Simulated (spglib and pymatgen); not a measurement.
Space group Pnma (No. 62); a = 7.780 Å, b = 4.696 Å, c = 7.548 Å, α = β = γ = 90.00°

| atom | site | symmetry | x | y | z |
|---|---|---|---|---|---|
| La | 4c | .m. | 0.0159 | 0.2500 | 0.3144 |
| Al | 4c | .m. | 0.1715 | 0.2500 | 0.9144 |
| Au | 4c | .m. | 0.1867 | 0.7500 | 0.0926 |

Q: Expand the sites to the full conventional cell.

A: 12 atoms, in fractional coordinates:

```json
[
 {"atom": "La", "x": "0.0159", "y": "0.2500", "z": "0.3144"},
 {"atom": "La", "x": "0.4841", "y": "0.7500", "z": "0.8144"},
 {"atom": "La", "x": "0.5159", "y": "0.2500", "z": "0.1856"},
 {"atom": "La", "x": "0.9841", "y": "0.7500", "z": "0.6856"},
 {"atom": "Al", "x": "0.1715", "y": "0.2500", "z": "0.9144"},
 {"atom": "Al", "x": "0.3285", "y": "0.7500", "z": "0.4144"},
 {"atom": "Al", "x": "0.6715", "y": "0.2500", "z": "0.5856"},
 {"atom": "Al", "x": "0.8285", "y": "0.7500", "z": "0.0856"},
 {"atom": "Au", "x": "0.1867", "y": "0.7500", "z": "0.0926"},
 {"atom": "Au", "x": "0.3133", "y": "0.2500", "z": "0.5926"},
 {"atom": "Au", "x": "0.6867", "y": "0.7500", "z": "0.4074"},
 {"atom": "Au", "x": "0.8133", "y": "0.2500", "z": "0.9074"}
]
```

Coordinates from mp-1101778 of the Materials Project (computed, not measured). Worked out with spglib and pymatgen to 0.01 Å.
